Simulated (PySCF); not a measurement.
The group X on HS-X is varied. All species are isolated molecules in the gas phase. One relaxed conformer stands for each flexible species; it need not be the lowest. Strings in code marks are SMILES.

Calculation: PBE-D3(BJ)/def2-TZVP // B3LYP-D3(BJ)/def2-TZVP (PySCF 2.14.0). Excitations are Tamm–Dancoff values on a coarser integration grid. The basis has no diffuse functions, so Rydberg states are missing or too high.

```
species                                                             S1 excitation (TDA) (eV)  S1 oscillator strength  T1 excitation (TDA) (eV)  LUMO (eV)
------------------------------------------------------------------  ------------------------  ----------------------  ------------------------  ---------
X = H (`S`)                                                                                –                       –                         –      -0.43
X = dimethylamino (`CN(C)S` (C–N–S–H torsion 67°))                                      5.08                   0.006                      4.56      -0.69
X = carboxy                                                                             5.97                   0.002                      5.27      -1.17
X = acetoxy (`CC(=O)OS` (O–C–O–S torsion -1°, C–O–S–H torsion 1°))                      3.97                   0.000                      3.08      -2.23
X = difluoromethyl (`FC(F)S` (F–C–S–H torsion 68°))                                     5.58                   0.002                      5.00      -1.15
X = cyanomethyl (`SCC#N`)                                                               5.06                   0.004                      4.48      -1.59
```
